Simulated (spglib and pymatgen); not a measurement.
# Gd$_{2}$Co$_{17}$: a form to analyse

Space group P6₃/mmc (No. 194); a = b = 8.230 Å, c = 7.978 Å, α = β = 90.00°, γ = 120.00°

| atom | site | symmetry | x | y | z |
|---|---|---|---|---|---|
| Gd | 2b | -6m2 | 0.0000 | 0.0000 | 0.2500 |
| Gd | 2d | -6m2 | 0.6667 | 0.3333 | 0.2500 |
| Co | 4f | 3m. | 0.3333 | 0.6667 | 0.1083 |
| Co | 6g | .2/m. | 0.5000 | 0.5000 | 0.5000 |
| Co | 12j | m.. | 0.0472 | 0.3764 | 0.2500 |
| Co | 12k | .m. | 0.3321 | 0.1661 | 0.0201 |

Which reflections appear in the electron diffraction pattern down [101]?

one of each Friedel pair, out to 0.55 1/Å (kinematic intensities, thin crystal, no double diffraction; above 0.5 % of the strongest):

| hkl | g (1/Å) | d (Å) | I (%) |
|---|---|---|---|
| 010 | 0.140 | 7.127 | 0.9 |
| 020 | 0.281 | 3.563 | 1.1 |
| 2 -1 -2 | 0.349 | 2.864 | 32 |
| 2 0 -2 | 0.376 | 2.658 | 6.1 |
| 2 -2 -2 | 0.376 | 2.658 | 6.1 |
| 1 2 -1 | 0.392 | 2.552 | 5.0 |
| 1 -3 -1 | 0.392 | 2.552 | 5.0 |
| 030 | 0.421 | 2.376 | 100 |
| 2 1 -2 | 0.448 | 2.232 | 5.0 |
| 2 -3 -2 | 0.448 | 2.232 | 5.0 |
| 1 3 -1 | 0.521 | 1.919 | 1.2 |
| 1 -4 -1 | 0.521 | 1.919 | 1.2 |
| 3 -1 -3 | 0.528 | 1.892 | 13 |
| 3 -2 -3 | 0.528 | 1.892 | 13 |
| 2 2 -2 | 0.547 | 1.829 | 67 |
| 2 -4 -2 | 0.547 | 1.829 | 67 |

Coordinates from mp-1201816 of the Materials Project (computed, not measured). (spglib and pymatgen; tolerance 0.01 Å.)
